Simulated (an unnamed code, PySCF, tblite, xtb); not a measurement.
Breaking a bond: SMILES O[SiH3]. The O2–H6 bond (O2 also carries Si; H6 carries nothing else) is pulled apart rigidly from the PBE0/def2-TZVP optimised geometry.

Levels: GFN2-xTB, 300 K electronic temperature (tblite); RHF/STO-3G = restricted Hartree-Fock/STO-3G run with PySCF 2.14.0; GFN1-xTB (xtb); MRCISD+Q = FIC MRCISD+Q on CASSCF(2,2)/cc-pVTZ, frozen core run with the unnamed code.

Energies relative to the lowest point of each curve near equilibrium, in kcal/mol; the last columns give the difference from MRCISD+Q:

```csv
R / Å,GFN2-xTB,RHF/STO-3G,GFN1-xTB,MRCISD+Q,GFN2-xTB − MRCISD+Q,RHF/STO-3G − MRCISD+Q,GFN1-xTB − MRCISD+Q
0.77,31.6,50.4,32.2,34.5,-2.9,16.0,-2.2
0.81,17.0,30.0,17.6,19.1,-2.1,10.9,-1.5
0.86,6.2,13.3,6.6,7.3,-1.1,6.1,-0.6
0.91,1.1,4.0,1.3,1.5,-0.3,2.5,-0.1
0.92,0.6,2.9,0.8,0.9,-0.2,2.0,-0.1
0.96,0.0,0.3,0.0,0.0,0.0,0.3,0.0
0.98,0.3,0.0,0.3,0.3,0.0,-0.3,-0.1
1.01,1.5,0.7,1.4,1.6,-0.1,-0.9,-0.3
1.06,4.7,4.3,4.6,5.4,-0.7,-1.1,-0.8
1.10,8.1,8.8,8.1,9.5,-1.4,-0.6,-1.4
1.18,16.2,21.2,16.8,19.5,-3.3,1.7,-2.8
1.30,30.0,44.5,31.9,36.7,-6.7,7.8,-4.8
1.42,44.3,70.1,47.7,53.9,-9.7,16.2,-6.2
1.59,63.2,106.8,68.9,75.6,-12.4,31.1,-6.8
1.73,76.8,135.3,84.0,90.0,-13.2,45.2,-6.0
1.91,91.2,168.1,99.8,103.5,-12.3,64.6,-3.7
2.13,104.3,201.2,113.8,113.4,-9.0,87.8,0.5
2.33,112.8,224.7,122.8,118.1,-5.3,106.6,4.7
2.62,121.0,249.5,131.6,121.3,-0.3,128.2,10.4
2.85,124.9,263.3,—,122.3,2.6,140.9,—
3.35,129.0,281.7,—,123.1,5.9,158.6,—
```

GFN2-xTB is furthest from MRCISD+Q at 1.73 (-13.2 kcal/mol, below); its mean absolute difference over the points is 4.3 kcal/mol.

RHF/STO-3G is furthest from MRCISD+Q at 3.35 (158.6 kcal/mol, above); its mean absolute difference over the points is 39.5 kcal/mol.

GFN1-xTB is furthest from MRCISD+Q at 2.62 (10.4 kcal/mol, above); its mean absolute difference over the points is 2.8 kcal/mol.

A dash means that the run gave no value there, or that the column was ended at a point which the program doubted or which failed a test of continuity chosen for this set; such a test can also cut sound points.

The restricted form behind RHF/STO-3G keeps the bonding electrons paired and can't separate into open-shell fragments.
